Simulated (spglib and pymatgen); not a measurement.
# Lu(SiOs)₂ structure problem

Lu(SiOs)2: tetragonal, a = 4.1561 Å, b = 4.1561 Å, c = 9.4294 Å, α = 90.00°, β = 90.00°, γ = 90.00°.

Question: Give the spacings of the planes (-1 3 2) and (012) and the angle between them.

Answer: d(-1 3 2) = 1.266 Å, d(012) = 3.118 Å, angle between normals 30.3°; both lie in the zone [4 2 -1].

Question: Compute d for (-1 3 -1) and (0 -1 2) and their interplanar angle.

Answer: d(-1 3 -1) = 1.302 Å, d(0 -1 2) = 3.118 Å, angle between normals 142.8°; both lie in the zone [521].

Question: Compute d for (032) and (233) and their interplanar angle.

Answer: d(032) = 1.329 Å, d(233) = 1.082 Å, angle between normals 32.2°; both lie in the zone [3 4 -6].

Structure: Materials Project mp-12101, relaxed with DFT. Worked out with spglib and pymatgen to 0.01 Å.
